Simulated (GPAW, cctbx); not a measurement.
# Bonding in Ba3Zn as X-rays see it

Aim: compute the bonding part of the density of Ba3Zn, find which reflections carry it, and see how it biases an ordinary refinement.

The cell comes from substitution in a known structure type and wasn't matched to any measured phase. All numbers below are calculated.

**1. Find the equilibrium geometry**

The density hangs on the geometry, so cell and atoms are relaxed first, with the symmetry held. The cutoff is set higher than for the density because stress converges slowly with plane waves.

Settings: GPAW 26.7.0, PBE, 570 eV, 5×3×3 k-points (along the axes of the calculation cell), Fermi–Dirac width 0.1 eV, BFGS to 0.03 eV/Å.

```text
cell
1.0
     4.138000000    0.000000000    0.000000000
     0.000000000    6.283000000    0.000000000
     0.000000000    0.000000000    6.659000000
Ba Zn
3 1
Direct
0.500000000 0.500000000 0.836200000
0.000000000 0.500000000 0.324900000
0.000000000 0.000000000 0.669000000
0.500000000 0.000000000 0.170600000
```

```console
$ OMP_NUM_THREADS=1 mpirun -n 4 gpaw python run.py > gpaw.log
```

```text
BFGS:    0       -6.346755        0.471405
BFGS:    1       -6.354956        0.445933
BFGS:    2       -6.428341        0.267272
BFGS:    3       -6.430421        0.250392
...
BFGS:   19       -6.502744        0.059259
BFGS:   20       -6.504486        0.035805
BFGS:   21       -6.504902        0.021361
cell  4.7030 6.2037 6.3691  90.00 90.00 90.00
volume 185.825 A^3, largest force 0.015 eV/A, largest stress 0.07 GPa
```

The cell moved far, while the k-mesh and basis were chosen for the start, so the final shape may be somewhat biased.

After 21 steps the volume has changed by +7.3 % and the energy by -0.158 eV; the largest stress left is 0.07 GPa. It took 4.1 min on 4 cores of Intel(R) Xeon(R) Platinum 8488C (Sapphire Rapids) (shared host), peak memory 1.4 GiB.

Relaxed structure: Pmm2 (no. 25), a = 4.7030 Å, b = 6.2037 Å, c = 6.3691 Å, α = 90.00°, β = 90.00°, γ = 90.00°.

```csv
atom,mult.,x,y,z
Ba1,1,1/2,1/2,0.8086
Ba2,1,0,1/2,0.2813
Ba3,1,0,0,0.7251
Zn1,1,1/2,0,0.1858
```

**2. Density and charge transfer**

X-rays see the whole electron density, so the PAW density is rebuilt with its core regions. Subtracting spherical free atoms from the same code cancels the cores and leaves the deformation density Δρ, the part due to bonding.

Settings: PBE, 450 eV, 5×4×4 k-points (along the axes of the calculation cell), Fermi–Dirac width 0.1 eV; primitive cell of 4 atoms.

```console
$ OMP_NUM_THREADS=1 mpirun -n 4 gpaw python run.py > gpaw.log
```

```text
|iter:   1|       0s |   -6.581885 | +0.77 |       |
|iter:   2|       1s |   -6.855548 | -1.33 | -1.27 |
|iter:   3|       3s |   -6.549289 | -1.53 | -1.33 |
...
|iter:  20|      20s |   -6.396372c| -7.17 | -5.97c|
|iter:  21|      20s |   -6.396372c| -7.33 | -6.20c|
|iter:  22|      21s |   -6.396371c| -7.90c| -6.01c|
```

```text
grid (48, 64, 64)  electrons 198.000  moved by bonding 0.595 e
deformation density beyond 0.5 A of the nuclei: max 0.030, min -0.041 e/A^3
atom        x       y       z   Voronoi charge  moment
Ba1    0.5000  0.5000  0.8086     -0.056       0.00
Ba2    0.0000  0.5000  0.2813      0.035       0.00
Ba3    0.0000  0.0000  0.7251      0.037       0.00
Zn4    0.5000  0.0000  0.1858     -0.016       0.00
mean inner potential of superposed free atoms 14.693 V
total magnetic moment 0.000 muB
```

Deformation density in a plane through the shortest contact of the Ba atom at the origin, in 0.01 e/Å³ (clipped at ±99); x from -1.6 to 5.4 Å, y from 2.4 down to -2.4 Å:

```text
  0   0   1   1   1   0   0   0   0   0   0  -1  -1  -1   0   0
  0   0   0   1   1   0   0   0   0   0   0   0   0   0   0   0
  0   0   0   0   0   0   0   0   0   0   0   0   0   0   1   0
  0   0   1   1   1  -1  -1  -1   0   0   0  -1  -1   0   1   1
  0   0   2   0   0   0  -1  -1   0   0  -2  -4  -4  -2   0   1
  0   1  -1   0  -1  -1   0   0   0   0  -4  -2  -2  -4  -1   0
  0   1  -2   .   .  -1   1   0   1   0  -3   .   .  -4  -1   0
 -1   1   0  -1  -1   0   1   0   1   1  -3  -3  -2  -4  -1   0
 -1   0   2   0   0   2   0   0   1   1   0  -3  -3  -2  -1   0
 -1  -1   0   1   1   0   0   0   1   1   1   0   0   0   0   0
 -1  -1  -1   0   0   0   0   0   0   1   1   0   0   0   0   0
  0   0   0   0   0   0   0   0   0   0   0   0   0   0   0   0
  0   0   0   1   0   0   0   0   0   1   1   0  -1  -1   0   0
```

Atoms in or within 0.15 Å of the plane: Ba (0.0, 0.0), Zn (3.8, 0.0) Å. Dots mark points within about 0.45 Å of a nucleus; large values next to them are atomic features.

Hardly any net charge crosses the Voronoi midplanes, which need not mean no transfer: free-atom tails already reach into the neighbours' cells. Along the shortest contact from the Ba atom at the map's origin, Ba–Zn at 3.76 Å, Δρ is 0.00 e/Å³ at the midpoint: little piles up between the atoms, as is usual in a metallic crystal, which this run finds. At the midpoints of other shortest contacts it is -0.01 (Ba–Ba, 3.82 Å) e/Å³. Point values carry grid noise of about 0.01 e/Å³. The run needed 22 iterations, 31 s.

**3. From the density to structure factors**

The Fourier components of Δρ, added to those of the free atoms, give the static X-ray structure factors; the Mott–Bethe relation turns them into the Fourier components V of the potential that fast electrons feel.

```text
static structure factors of the conventional cell: F in electrons, V (Mott-Bethe) in volts
   h  k  l      d  |F| table  |F| free   |F| DFT   change   |V| free  |V| DFT  change %
   0  0  1  6.3691    25.851    25.918    26.114    0.196     2.004    1.805     -9.9
   0  1  0  6.2037    23.833    23.907    24.105    0.198     1.987    1.799     -9.5
   1  0  0  4.7030    22.983    23.035    23.087    0.052     1.618    1.589     -1.8
   0  1  1  4.4440    27.317    27.366    27.404    0.038     1.782    1.763     -1.1
   1  0  1  3.7833    49.901    49.934    49.895   -0.038     2.517    2.533      0.6
   1  1  0  3.7478    22.193    22.215    22.145   -0.071     1.311    1.336      1.9
   1  1  1  3.2301   162.003   162.018   161.912   -0.106     7.295    7.322      0.4
   0  0  2  3.1846   142.813   142.825   142.731   -0.093     6.407    6.430      0.4
   0  2  0  3.1018   167.047   167.044   166.929   -0.115     7.347    7.374      0.4
   0  1  2  2.8331    82.501    82.484    82.466   -0.018     3.444    3.447      0.1
   0  2  1  2.7887    22.599    22.632    22.759    0.128     1.010    0.984     -2.5
   1  0  2  2.6369    35.498    35.559    35.742    0.183     1.509    1.477     -2.1
   1  2  0  2.5894    20.506    20.579    20.768    0.189     0.896    0.865     -3.5
   1  1  2  2.4268    23.926    23.935    23.945    0.010     0.929    0.927     -0.2
```

The largest X-ray change is +0.20 e on 010, 0.8 % of |F|. For electrons V goes as (Z − F)/g², so a change of F counts against Z − F, which is small at low angle and wherever the atoms' terms cancel: |V| of 001 moves by -9.9 % (2.00 to 1.80 V) against +0.8 % in |F|. The last three rows still change by up to 0.19 e; the table stops while the angles are still low. The tabulated Hartree–Fock atoms differ from the free DFT atoms by up to 0.07 e, so the choice of reference atom matters too.

**4. How cheap can the run be?**

Cutoff and k-mesh: one is changed at a time, to find what the result needs.

| run | ΔF 010 (e) | ΔF 001 (e) | ΔF 102 (e) | q(Zn) (e) | moved (e) | time |
| --- | --- | --- | --- | --- | --- | --- |
| 450 eV 5×4×4 | +0.198 | +0.196 | +0.183 | -0.016 | 0.595 | 31 s |
| 250 eV 5×4×4 | +0.199 | +0.196 | +0.188 | -0.018 | 0.633 | 14 s |
| 350 eV 5×4×4 | +0.198 | +0.196 | +0.184 | -0.016 | 0.596 | 20 s |
| 750 eV 5×4×4 | +0.198 | +0.196 | +0.183 | -0.016 | 0.599 | 50 s |
| 450 eV 2×1×1 | +0.105 | +0.144 | +0.116 | +0.081 | 0.785 | 8.4 s |
| 450 eV 3×2×2 | +0.173 | +0.182 | +0.187 | -0.009 | 0.563 | 14 s |

Within 0.01 e of the base on all three: 250 eV 5×4×4, 350 eV 5×4×4 and 750 eV 5×4×4. The largest error, 0.093 e, comes with 450 eV 2×1×1. The moved charge is off by up to 32 % among these runs. Times are from shared hosts.

**5. What a spherical-atom refinement makes of it**

Routine crystallography fits spherical atoms. To see the bias, intensities are simulated from tabulated atoms plus the DFT change ΔF, so that bonding alone can misfit (6246 reflections of the full sphere, merged to the counts below, to 0.5 Å, 0.5 % proportional noise plus counting noise, assumed isotropic U as listed, Δρ smeared by the mean U) and refined with cctbx over different ranges.

| range | data | R1 | GooF | U Ba1 (true 0.0032) | U Ba2 (true 0.0032) | U Ba3 (true 0.0032) | U Zn1 (true 0.0041) | largest shift (Å) | Δρ max, min (e/Å³) |
| --- | --- | --- | --- | --- | --- | --- | --- | --- | --- |
| all data | 1785 | 0.0049 | 0.94 | 0.0032 | 0.0032 | 0.0032 | 0.0041 | 0.0001 | 0.28, -0.28 |
| low resolution, d > 0.84 | 415 | 0.0038 | 0.96 | 0.0032 | 0.0032 | 0.0031 | 0.0041 | 0.0006 | 0.12, -0.11 |
| high order, d < 0.75 | 1215 | 0.0057 | 0.93 | 0.0032 | 0.0032 | 0.0032 | 0.0041 | 0.0003 | 0.21, -0.19 |
| occupancies free, d > 0.7 | 682 | 0.0041 | 0.96 | 0.0032 | 0.0032 | 0.0032 | 0.0042 | 0.0004 | 0.15, -0.17 |

With all data GooF is 0.94, so at this noise the bonding hardly shows; the top residual peak lies 1.68 Å from Zn and 2.62 Å from Ba. No U is off by more than 3 s.u. at low resolution. With Ba1 held at 1 and the scale free, the other occupancies refine to Ba2 1.000(0.001), Ba3 1.000(0.001) and Zn1 1.000(0.002), within three s.u. of full.

**6. Answer**

Bonding moves 0.59 e in the primitive cell of Ba3Zn and changes the structure factors of the conventional cell in the table above by at most 0.20 e (010, 0.8 %), and among reflections above 2 % of the strongest by up to 0.9 % (120). The shortest bond, Ba–Zn, has Δρ = 0.00 e/Å³ at its midpoint, with no localised bond charge. Within 0.01 e of the base on all three: 250 eV 5×4×4, 350 eV 5×4×4 and 750 eV 5×4×4. The largest error, 0.093 e, comes with 450 eV 2×1×1. The moved charge is off by up to 32 % among these runs. With all data GooF is 0.94, so at this noise the bonding hardly shows. Limits: static density, frozen cores, no spin–orbit coupling.

[Outputs are excerpts: Python notices, other lines and further rows are left out; steps that failed or that the build refused (PBEsol, TPSS) are not shown.]

[Logs are printed without paths, hosts, clocks, repeated set-up lines and the standing remarks that a program may print on its own settings, such as how far it seeks lower states.]
